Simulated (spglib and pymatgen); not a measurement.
Space group C2/c (No. 15); a = 11.2693 Å, b = 5.0340 Å, c = 5.2791 Å, α = γ = 90.00°, β = 94.48°

```tsv
atom	site	symmetry	x	y	z
V	4c	-1	0.2500	0.2500	0.0000
F	8f	1	0.1037	0.1426	0.0028
F	8f	1	0.2895	0.0660	0.3164
```

Question: Expand the sites to the full conventional cell.

Answer: 20 atoms, in fractional coordinates:

```
atom       x       y       z
----  ------  ------  ------
V     0.2500  0.2500  0.0000
V     0.2500  0.7500  0.5000
V     0.7500  0.2500  0.5000
V     0.7500  0.7500  0.0000
F     0.1037  0.1426  0.0028
F     0.1037  0.8574  0.5028
F     0.3963  0.3574  0.9972
F     0.3963  0.6426  0.4972
F     0.6037  0.3574  0.5028
F     0.6037  0.6426  0.0028
F     0.8963  0.1426  0.4972
F     0.8963  0.8574  0.9972
F     0.2105  0.4340  0.6836
F     0.2105  0.5660  0.1836
F     0.2895  0.0660  0.3164
F     0.2895  0.9340  0.8164
F     0.7105  0.0660  0.1836
F     0.7105  0.9340  0.6836
F     0.7895  0.4340  0.8164
F     0.7895  0.5660  0.3164
```

Structure: Materials Project mp-759867, relaxed with DFT. By spglib and pymatgen, symprec 0.01 Å.
